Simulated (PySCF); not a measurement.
Gas-phase reaction: 2 AlH2Cl + C6H5 (phenyl) ⇌ AlHCl2 + Al + 2 C3H4 (cyclic)

Energies from PySCF, thermal terms from the rigid-rotor harmonic-oscillator model, ideal gas at 1 bar. † marks an energy on the PBE0/def2-TZVP geometry and frequencies; other levels use their own. Open shells (unrestricted): C6H5 (phenyl) (multiplicity 2), Al (multiplicity 2); the rest are closed-shell singlets. Spin-orbit splitting is ignored; it lowers the true energy and changes the entropy of Al. B3LYP is the form with VWN-RPA correlation. AlH2Cl, AlHCl2: computed as isolated molecules; such fragments, hydroxides, amides, oligomers or adducts are transient or little studied in the gas.

| level | ΔH°(298 K), kJ |
|---|---|
| B3LYP/def2-TZVP† | 446 |
| BLYP/def2-TZVP† | 435 |
| M06-2X/def2-TZVP† | … |
| PBE/def2-SVP | … |
| PBE0/def2-QZVP† | … |
| PBE0/def2-SVP† | 448 |
| PBE0/def2-TZVP | … |
| r2SCAN/def2-TZVP† | 479 |

Q: What belongs in the gaps?

A: 
- M06-2X/def2-TZVP†, ΔH°(298 K), kJ: 409
- PBE/def2-SVP, ΔH°(298 K), kJ: 437
- PBE0/def2-QZVP†, ΔH°(298 K), kJ: 438
- PBE0/def2-TZVP, ΔH°(298 K), kJ: 439
